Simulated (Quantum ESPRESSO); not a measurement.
**Rb2LiGaF6: field gradients at the nuclei**

```
GaLiRb2F6
1.0
    0.00000     4.16502     4.16502
    4.16502     0.00000     4.16502
    4.16502     4.16502     0.00000
Rb Li Ga F
2 1 1 6
Direct
  0.25000   0.25000   0.25000
  0.75000   0.75000   0.75000
  0.50000   0.50000   0.50000
  0.00000   0.00000   0.00000
  0.23380   0.23380   0.76620
  0.76620   0.76620   0.23380
  0.76620   0.23380   0.23380
  0.23380   0.76620   0.76620
  0.23380   0.76620   0.23380
  0.76620   0.23380   0.76620
```
Geometry: a computed entry of the Materials Project; it was not checked against measured cells. It is Rb2LiGaF6 in Fm-3m; whether this form has been observed was not checked. Stability against distortions was not tested.

Convention: |Vzz| is the largest principal value, η_Q = (Vxx − Vyy)/Vzz, |C_Q| = |eQVzz/h|. Cores are frozen. Against all-electron runs on small test molecules, this scheme's |Vzz| missed by −6 to +4 % (−29 % in KF) on F.

Quadrupole moments taken as inputs (sizes, barn, from the tables of PySCF and pymatgen): ⁸⁵Rb 0.276, ⁷Li 0.0401, ⁶⁹Ga 0.171.

Question: What do the calculations give at each independent site (field gradients by the PAW reconstruction of the field gradient on a scalar-relativistic PBE ground state (a modified build of Quantum ESPRESSO, JTH datasets), 22.5 Ha, k-mesh 5×5×5 through Γ)?

Answer: 
| site | site symmetry | Vzz (10²¹ V/m²) | η_Q | ∣C_Q∣ (MHz) |
|---|---|---|---|---|
| Rb (atoms 1, 2) | -43m | 0 | – | 0 (⁸⁵Rb) |
| Li (atom 3) | m-3m | 0 | – | 0 (⁷Li) |
| Ga (atom 4) | m-3m | 0 | – | 0 (⁶⁹Ga) |
| F (atoms 5, 6, 7, 8, 9, 10) | 4mm | 10.56 | 0.00 | – |
